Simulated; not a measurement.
An input for the program (Si3N4 (Fd-3m)):

```yaml
crystal:
  lattice:
    - [0.0, 3.893718, 3.893718]
    - [3.893718, 0.0, 3.893718]
    - [3.893718, 3.893718, 0.0]
  atoms:
    - { symbol: Si, position: [0.125, 0.125, 0.625] }
    - { symbol: Si, position: [0.125, 0.625, 0.125] }
    - { symbol: Si, position: [0.625, 0.125, 0.125] }
    - { symbol: Si, position: [0.125, 0.125, 0.125] }
    - { symbol: Si, position: [0.75, 0.75, 0.75] }
    - { symbol: Si, position: [0.5, 0.5, 0.5] }
    - { symbol: "N", position: [0.367563, 0.367563, 0.367563] }
    - { symbol: "N", position: [0.352689, 0.882437, 0.882437] }
    - { symbol: "N", position: [0.882437, 0.882437, 0.352689] }
    - { symbol: "N", position: [0.882437, 0.352689, 0.882437] }
    - { symbol: "N", position: [0.367563, 0.367563, 0.897311] }
    - { symbol: "N", position: [0.367563, 0.897311, 0.367563] }
    - { symbol: "N", position: [0.882437, 0.882437, 0.882437] }
    - { symbol: "N", position: [0.897311, 0.367563, 0.367563] }
kpoints:
  mp_grid: { grid: [6, 6, 6] }
hamiltonian:
  xc: pbe
  pseudopotentials: { kind: paw, paw: { folder: soft_1 } }
scf:
  occupations: { method: fixed }
gw:
  n_empty_bands: 80
  ecut_chi: 110
  qp_bands: [v1, c1]
  qp_kpoints: []
  bse:
    transition_bands: [v4, c3]
    qp_source: scissors
    spin: singlet
    broadening: 0.1
    e_max: 7
    de: 0.05
    n_excitons: 8
    scissors: 1.394
```

```sh
dft run input.yaml --threads 3 --pin off --max-ram 92160MiB --backend cuda --events-out ev --progress --plain --runs-dir out --devices 1 --max-vram 13GiB
```

**Question.** Estimate wall time and host memory on 1 × NVIDIA H100 80GB HBM3 (shared by 6 runs) with 3 threads of AMD EPYC 7R13 (Zen 3), shared host.

It took 24 s; on shared hardware allow 12 s to 48 s. Peak host memory was 1.7 GiB. The sizes that set the cost: 2277 plane waves a state, 16 irreducible k points, 112 bands summed, 331 plane waves in the screening, 2700 rows in the electron-hole matrix and 8 SCF cycles.

The kernel grows as the square of the matrix size, and full diagonalisation as its cube.

[Paths, hosts, dates, memory and timing lines, banners, echoed tables and standing remarks are left out of the program output.]

[Logs are printed without paths, hosts, clocks, repeated set-up lines and the standing remarks that a program may print on its own settings, such as how far it seeks lower states.]

[Runs of the session that timed out or met a known fault of the program may be left out.]

[Cells called generated may have been cut or substituted from an entry of the Crystallography Open Database or the Materials Project.]

[Hosts, paths, dates, database ids (printed as entryN), source tags and the programs' standing remarks are cut or masked in the printed files.]
